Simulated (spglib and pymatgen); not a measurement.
Film: Ba2DyMoO6, Fm-3m (No. 225), a = b = c = 8.5052 Å, α = β = γ = 90.00°.

Substrate: GaAs, F-43m (No. 216), a = b = c = 5.7502 Å, α = β = γ = 90.00°; face (111).

How well do low-index faces of Ba2DyMoO6 match GaAs (111)? Give a small common cell within about 3 % in length and 1 % in angle.

One answer among several that fit: lattice matching after Zur and McGill, cells up to 250 Å², about 3 % in length and 1 % in angle, strain as put on the film; geometry alone, chemistry at the interface ignored.

| film face | film meshes | substrate meshes | area (Å²) | side 1 (Å) | side 2 (Å) | angle (°) | strain 1 (%) | strain 2 (%) |
|---|---|---|---|---|---|---|---|---|
| (001) | 6 | 15 | 214.8 | 12.20 | 18.63 | 70.9 | +1.4 | -2.0 |
| (110) | none | – | – | – | – | – | – | – |
| (111) | 4 | 9 | 128.9 | 12.20 | 12.20 | 60.0 | +1.4 | +1.4 |
| (211) | none | – | – | – | – | – | – | – |

GaAs: Structure: Materials Project mp-2534, relaxed with DFT.

Structure: Materials Project mp-1206026, relaxed with DFT. Worked out with spglib and pymatgen to 0.01 Å.
